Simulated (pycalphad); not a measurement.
**Effect of Zn content in Al-Zn-Sn**

Source of the numbers: pycalphad with the COST 507 light-alloy database (1999); pressure 1 atm. The database dates from 1999; later assessments differ in places, in temperatures and in the compounds included. Phase fractions are per mole of atoms.

### Question
One of these alloys has its liquidus at 924 K, its solidus at 493 K, and holds FCC_A1 0.99, BCT_A5 0.01 at 440 K. Which?
(A) Al-8.964Zn-2.611Sn (wt.%)
(B) Al-3.097Zn-2.706Sn (wt.%)
(C) Al-6.083Zn-2.657Sn (wt.%)
(D) Al-21.98Zn-2.4Sn (wt.%)

### Answer
B, Al-3.097Zn-2.706Sn (wt.%). The others: Al-6.083Zn-2.657Sn (wt.%), liquidus 919, solidus 485; Al-8.964Zn-2.611Sn (wt.%), liquidus 914, solidus 478; Al-21.98Zn-2.4Sn (wt.%), liquidus 891, solidus 471

FCC_A1 is fcc; BCT_A5 is bct (Sn).
